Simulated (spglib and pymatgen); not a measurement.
Simulated powder pattern, Cu Kα, λ = 1.54184 Å (kinematic, ideal powder, no thermal factors, no anomalous dispersion; the 14 strongest lines at most, above 1 %, up to 2θ = 90°):

```csv
2θ (°),I/Imax (%)
24.48,51
24.59,100
34.97,98
35.12,20
43.15,21
43.28,22
50.41,13
56.65,19
56.76,8.4
56.81,18
56.97,9.4
62.72,20
62.92,14
73.88,10
```

Problem. To which candidate does the pattern belong?
A. Rb3ScI6, Fm-3m (No. 225), a = b = c = 12.7283 Å, α = β = γ = 90.00°
B. Rb3I2Br, Immm (No. 71), a = 5.1098 Å, b = 7.2724 Å, c = 15.3932 Å, α = β = γ = 90.00°
C. Rb2CeI5, Pnma (No. 62), a = 14.7831 Å, b = 10.1108 Å, c = 9.3425 Å, α = β = γ = 90.00°
D. RbEu2I5, P2₁/c (No. 14), a = 10.0958 Å, b = 9.0397 Å, c = 14.3320 Å, α = γ = 90.00°, β = 90.26°

Solution. B, Rb3I2Br, Immm (No. 71), a = 5.1098 Å, b = 7.2724 Å, c = 15.3932 Å, α = β = γ = 90.00°

Other candidates: Rb2CeI5, DFT-relaxed, Materials Project mp-1210060; Rb3ScI6, DFT-relaxed, Materials Project mp-1114154; RbEu2I5, DFT-relaxed, Materials Project mp-29612.

Coordinates from mp-1219640 of the Materials Project (computed, not measured). By spglib and pymatgen, symprec 0.01 Å.
